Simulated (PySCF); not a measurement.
Gas-phase reaction: 3 B(OH)3 = (HBO2)3 + 3 H2O

Computed with PySCF and rigid-rotor harmonic-oscillator thermochemistry at 1 bar. S°(298 K) at PBE0/def2-TZVP differs from the NASA 1993 table for (HBO2)3 (+10 J/mol/K); whether the harmonic model or the table's entry is off was not settled. † marks an energy on the PBE0/def2-TZVP geometry and frequencies; other levels use their own. MP2 freezes the core. 6-31G* has spherical d functions here. All species are closed-shell singlets. B3LYP is the form with VWN-RPA correlation. MP2 isn't extrapolated to the basis-set limit; its ΔH°(298 K) is 70.9 kJ in def2-SVP and 42.3 kJ in def2-TZVPP. The harmonic model lacks anharmonicity and excited electronic states, which grow with temperature; levels with a mode under 35 cm⁻¹ are left out. Internal rotation in B(OH)3, (HBO2)3 is treated as a harmonic vibration of one conformer, which makes the entropy rough.

```json
[
 {"level": "B3LYP/6-31G*", "ΔE electronic, kJ": "72", "ΔH°(298 K), kJ": "61", "ΔS°(298 K), J/K": "113", "ΔG°(1400 K), kJ": "-94"},
 {"level": "BLYP/def2-TZVP†", "ΔE electronic, kJ": "70", "ΔH°(298 K), kJ": "59", "ΔS°(298 K), J/K": "113", "ΔG°(1400 K), kJ": "-96"},
 {"level": "HF/6-31G*", "ΔE electronic, kJ": "65", "ΔH°(298 K), kJ": "52", "ΔS°(298 K), J/K": "114", "ΔG°(1400 K), kJ": "-107"},
 {"level": "HF/def2-TZVP†", "ΔE electronic, kJ": "63", "ΔH°(298 K), kJ": "51", "ΔS°(298 K), J/K": "113", "ΔG°(1400 K), kJ": "-104"},
 {"level": "MP2/def2-TZVPP†", "ΔE electronic, kJ": "54", "ΔH°(298 K), kJ": "42", "ΔS°(298 K), J/K": "113", "ΔG°(1400 K), kJ": "-112"},
 {"level": "PBE/def2-SVP", "ΔE electronic, kJ": "101", "ΔH°(298 K), kJ": "89", "ΔS°(298 K), J/K": "113", "ΔG°(1400 K), kJ": "-64"},
 {"level": "PBE/def2-TZVP†", "ΔE electronic, kJ": "72", "ΔH°(298 K), kJ": "60", "ΔS°(298 K), J/K": "113", "ΔG°(1400 K), kJ": "-95"},
 {"level": "PBE0/def2-SVP†", "ΔE electronic, kJ": "96", "ΔH°(298 K), kJ": "84", "ΔS°(298 K), J/K": "113", "ΔG°(1400 K), kJ": "-71"},
 {"level": "PBE0/def2-TZVP", "ΔE electronic, kJ": "69", "ΔH°(298 K), kJ": "57", "ΔS°(298 K), J/K": "113", "ΔG°(1400 K), kJ": "-97"},
 {"level": "r2SCAN/def2-TZVP†", "ΔE electronic, kJ": "69", "ΔH°(298 K), kJ": "58", "ΔS°(298 K), J/K": "113", "ΔG°(1400 K), kJ": "-97"},
 {"level": "ωB97X-V/def2-TZVP†", "ΔE electronic, kJ": "65", "ΔH°(298 K), kJ": "53", "ΔS°(298 K), J/K": "113", "ΔG°(1400 K), kJ": "-101"}
]
```
ΔH° is lowest at MP2/def2-TZVPP† and highest at PBE/def2-SVP. No reference value is set beside these.
